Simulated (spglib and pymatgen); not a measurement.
Space group Pnma (No. 62); a = 8.1205 Å, b = 5.1550 Å, c = 10.2260 Å, α = 90.00°, β = 90.00°, γ = 90.00°

```json
[
 {"atom": "La", "site": "4c", "symmetry": ".m.", "x": "0.2621", "y": "0.2500", "z": "0.4351"},
 {"atom": "Cu", "site": "4c", "symmetry": ".m.", "x": "0.1471", "y": "0.2500", "z": "0.1412"},
 {"atom": "Cu", "site": "8d", "symmetry": "1", "x": "0.4355", "y": "0.0052", "z": "0.1903"},
 {"atom": "Cu", "site": "4c", "symmetry": ".m.", "x": "0.0993", "y": "0.7500", "z": "0.4842"},
 {"atom": "Cu", "site": "4c", "symmetry": ".m.", "x": "0.1822", "y": "0.7500", "z": "0.2467"},
 {"atom": "Cu", "site": "4c", "symmetry": ".m.", "x": "0.0606", "y": "0.2500", "z": "0.9016"}
]
```

Question: List the spots of the zero-order Laue zone for the beam along [101].

Answer: one of each Friedel pair, out to 0.78 1/Å (kinematic intensities, thin crystal, no double diffraction; above 0.5 % of the strongest):

| hkl | g (1/Å) | d (Å) | I (%) |
|---|---|---|---|
| 1 1 -1 | 0.250 | 4.005 | 6.0 |
| 1 -1 -1 | 0.250 | 4.005 | 6.0 |
| 2 0 -2 | 0.315 | 3.180 | 11 |
| 2 1 -2 | 0.370 | 2.706 | 0.6 |
| 2 -1 -2 | 0.370 | 2.706 | 0.6 |
| 020 | 0.388 | 2.578 | 86 |
| 1 2 -1 | 0.419 | 2.389 | 6.0 |
| 1 -2 -1 | 0.419 | 2.389 | 6.0 |
| 3 0 -3 | 0.472 | 2.120 | 8.7 |
| 2 2 -2 | 0.499 | 2.002 | 2.7 |
| 2 -2 -2 | 0.499 | 2.002 | 2.7 |
| 3 1 -3 | 0.510 | 1.960 | 3.0 |
| 3 -1 -3 | 0.510 | 1.960 | 3.0 |
| 3 3 -3 | 0.749 | 1.335 | 2.1 |
| 3 -3 -3 | 0.749 | 1.335 | 2.1 |
| 040 | 0.776 | 1.289 | 100 |

Coordinates from mp-636256 of the Materials Project (computed, not measured). (spglib and pymatgen; tolerance 0.01 Å.)
